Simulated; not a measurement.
Planning a run of the program on SiO2 (Quartz). The input:

```yaml
crystal:
  lattice:
    - [4.9158, 0.0, 0.0]
    - [-2.4579, 4.2572076799, 0.0]
    - [0.0, 0.0, 5.4091]
  atoms:
    - { symbol: Si, position: [0.5303, 0.0, 0.3333333333] }
    - { symbol: Si, position: [0.0, 0.5303, 0.6666666667] }
    - { symbol: Si, position: [0.4697, 0.4697, 0.0] }
    - { symbol: O, position: [0.1462, 0.4142, 0.881] }
    - { symbol: O, position: [0.5858, 0.732, 0.2143333333] }
    - { symbol: O, position: [0.268, 0.8538, 0.5476666667] }
    - { symbol: O, position: [0.4142, 0.1462, 0.119] }
    - { symbol: O, position: [0.732, 0.5858, 0.7856666667] }
    - { symbol: O, position: [0.8538, 0.268, 0.4523333333] }
kpoints:
  mp_grid: { grid: [6, 6, 4] }
hamiltonian:
  xc: lda
scf:
  occupations: { method: fixed }
gw:
  n_empty_bands: 183
  ecut_chi: 150
  qp_bands: [v1, c1]
  qp_kpoints: []
  bse:
    transition_bands: [v9, c2]
    qp_source: scissors
    spin: singlet
    broadening: 0.15
    e_max: 12
    de: 0.1
    n_excitons: 12
    scissors: 3.177
```

```sh
dft run input.yaml --threads 3 --pin off --max-ram 92160MiB --backend cuda --events-out ev --progress --plain --runs-dir out --devices 1 --max-vram 13GiB
```

Q: Estimate wall time and host memory on 1 × NVIDIA H100 80GB HBM3 (shared by 6 runs) with 3 threads of AMD EPYC 7R13 (Zen 3), shared host.

It took 36 s; on shared hardware allow 18 s to 71 s. Peak host memory was 2.0 GiB. The sizes that set the cost: 2209 plane waves a state, 24 irreducible k points, 207 bands summed, 455 plane waves in the screening, 2619 rows in the electron-hole matrix and 6 SCF cycles.

The kernel grows as the square of the matrix size, and full diagonalisation as its cube.

[Paths, hosts, dates, memory and timing lines, banners, echoed tables and standing remarks are left out of the program output.]

[Logs are printed without paths, hosts, clocks, repeated set-up lines and the standing remarks that a program may print on its own settings, such as how far it seeks lower states.]

[Runs of the session that timed out or met a known fault of the program may be left out.]

[Cells called generated may have been cut or substituted from an entry of the Crystallography Open Database or the Materials Project.]

[Hosts, paths, dates, database ids (printed as entryN), source tags and the programs' standing remarks are cut or masked in the printed files.]
